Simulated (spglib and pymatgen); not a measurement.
Space group Pm-3m (No. 221); a = b = c = 4.120 Å, α = β = γ = 90.00°

```tsv
atom	site	symmetry	x	y	z
Gd	1a	m-3m	0.0000	0.0000	0.0000
Pd	3c	4/mm.m	0.0000	0.5000	0.5000
```

All Gd atoms are moved by 0.15 Å along [100], the rest is kept.

Problem. What space group results, and how do the sites split?

Solution. Tetragonal, point group 4mm (order 8, from 48), Pearson symbol tP4. Geometry alone; nothing is said of energy. Sites in one of the equivalent settings:

Space group P4mm (No. 99); a = 4.120 Å, b = 4.120 Å, c = 4.120 Å, α = 90.00°, β = 90.00°, γ = 90.00°

```
atom  site  symmetry       x       y       z
----  ----  --------  ------  ------  ------
Gd      1a       4mm  0.0000  0.0000  0.0364
Pd      1b       4mm  0.5000  0.5000  0.0000
Pd      2c      2mm.  0.0000  0.5000  0.5000
```

Structure: Materials Project mp-21427, relaxed with DFT. Analysis: spglib and pymatgen, 0.01 Å.
